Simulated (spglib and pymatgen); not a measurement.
This cell was written in a non-standard basis with a shifted origin.

```xyz
38
Lattice="0.0000 0.0000 -8.0113 9.6431 -5.5675 5.3409 -9.6431 -5.5675 5.3409" Properties=species:S:1:pos:R:3 pbc="T T T"
Pr     5.3044    -3.6998     3.4485
Pr     0.8634    -3.6433     1.7928
Pr    -6.6081    -5.4496     3.1280
Pr     5.3044    -3.6998    -0.5572
Pr    -2.1672    -2.0066    -3.5480
Pr     3.1329    -7.5741     5.7985
Pr     0.1022    -9.2108     3.1280
Pr    -2.0693    -5.4496    -0.8776
S      5.6447    -7.0648    -0.6149
S      2.5604    -1.7227    -4.6205
S     -4.3900    -7.1664     6.7895
S     -4.2874    -7.1664     2.7838
S      0.8183    -9.2668     6.0040
S      1.5310    -6.6983     3.4283
S     -3.6287    -4.5003    -3.2478
S     -1.5948    -7.2901     4.7260
S      0.1446   -11.0359     8.7692
S      2.7263    -8.1662     0.6631
S      0.8210    -5.4685    -0.5773
S     -5.0487    -4.5003     0.7579
S     -1.2545    -7.8796     0.7203
S     -6.9177    -4.8014    -2.0073
S      4.9641    -7.0648     3.3908
S      2.2201    -2.3121    -0.6149
S      0.1473    -3.6993    -3.3425
S     -0.5654    -1.1308    -5.9182
S     -1.7606    -2.5988    -0.6721
S      7.1495    -4.7059     1.4486
S      3.4593    -4.7059    -2.5570
S      3.5106    -4.7947     1.4486
S     -1.7598    -4.8014     1.9983
S      7.0982    -4.7947    -2.5570
Si     1.5901    -3.9312    -1.8089
Si     3.2468    -6.8009     2.1968
Si     7.3619    -6.8009     6.2024
Si    -5.9955    -5.9349    -0.4737
Si    -2.6819    -5.9349     3.5320
Si    -0.6244    -9.4987     7.5376
```

Task: What is the symmetry of this crystal? Give space group, standard cell and sites.

Result: Trigonal, point group 3m, Pearson symbol hR38; the primitive cell holds 38 atoms. Sites, in one of the equivalent choices of origin:

Space group R3c, hexagonal axes (No. 161); a = b = 19.2862 Å, c = 8.0113 Å, α = β = 90.00°, γ = 120.00°

| atom | site | symmetry | x | y | z |
|---|---|---|---|---|---|
| Pr | 6a | 3. | 0.0000 | 0.0000 | 0.0030 |
| Pr | 18b | 1 | 0.2320 | 0.0034 | 0.2963 |
| Si | 18b | 1 | 0.1857 | 0.1995 | 0.3467 |
| S | 18b | 1 | 0.1059 | 0.2854 | 0.0005 |
| S | 18b | 1 | 0.0656 | 0.1258 | 0.2534 |
| S | 18b | 1 | 0.2015 | 0.1184 | 0.4958 |
| S | 18b | 1 | 0.2674 | 0.2674 | 0.1553 |

The structure is the DFT-relaxed one (GGA, GGA+U or r2SCAN) of Materials Project entry mp-1202024. (spglib and pymatgen; tolerance 0.01 Å.)
